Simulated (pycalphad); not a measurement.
# Phase fractions of Mg-4.76Al-1.51Cr-2.29Cu (at.%)

CALPHAD calculation (pycalphad, COST 507 light-alloy database (1999)), 1 atm. No gas phase is included, though pure Mg would boil below 1650 K. These are 1990s assessments: newer ones move some temperatures and phases. Not assessed as a whole: an extrapolation from subsystems, which can miss ternary compounds. Phase fractions are per mole of atoms. Diffusion is slow at the low end, where real alloys seldom reach equilibrium.

| T (K) | liquid | bcc | ALCR2 | hcp | AL8CR5_L | LAVES_C15 | LAVES_C36 |
|---|---|---|---|---|---|---|---|
| 1650 | 0.984 | 0.016 | - | - | - | - | - |
| 1600 | 0.983 | 0.017 | - | - | - | - | - |
| 1550 | 0.983 | 0.017 | - | - | - | - | - |
| 1500 | 0.982 | 0.018 | - | - | - | - | - |
| 1450 | 0.982 | 0.018 | - | - | - | - | - |
| 1400 | 0.981 | 0.019 | - | - | - | - | - |
| 1350 | 0.981 | 0.019 | - | - | - | - | - |
| 1300 | 0.981 | 0.019 | - | - | - | - | - |
| 1250 | 0.980 | 0.020 | - | - | - | - | - |
| 1200 | 0.980 | 0.020 | - | - | - | - | - |
| 1150 | 0.980 | 0.020 | - | - | - | - | - |
| 1100 | 0.980 | 0.020 | - | - | - | - | - |
| 1050 | 0.979 | 0.021 | - | - | - | - | - |
| 1000 | 0.977 | - | 0.023 | - | - | - | - |
| 950 | 0.977 | - | 0.023 | - | - | - | - |
| 900 | 0.977 | - | 0.023 | - | - | - | - |
| 850 | 0.421 | - | 0.013 | 0.549 | 0.017 | - | - |
| 800 | - | - | - | 0.905 | 0.039 | 0.056 | - |
| 750 | - | - | - | 0.903 | 0.039 | 0.057 | - |
| 700 | - | - | - | 0.902 | 0.039 | 0.058 | - |
| 650 | - | - | - | 0.901 | 0.039 | 0.060 | - |
| 600 | - | - | - | 0.896 | 0.039 | 0.008 | 0.057 |
| 550 | - | - | - | 0.895 | 0.039 | - | 0.066 |
| 500 | - | - | - | 0.893 | 0.039 | - | 0.067 |
| 450 | - | - | - | 0.893 | 0.039 | - | 0.068 |
| 400 | - | - | - | 0.892 | 0.039 | - | 0.069 |
| 350 | - | - | - | 0.891 | 0.039 | - | 0.069 |

Database names, with the compositions (at.%) that they take in these runs: ALCR2: Cr 67 Al 33; AL8CR5_L: Al 62 Cr 38; LAVES_C15: Cu 38-40 Mg 33 Al 26-28; LAVES_C36: Cu 33-35 Al 32-34 Mg 33.
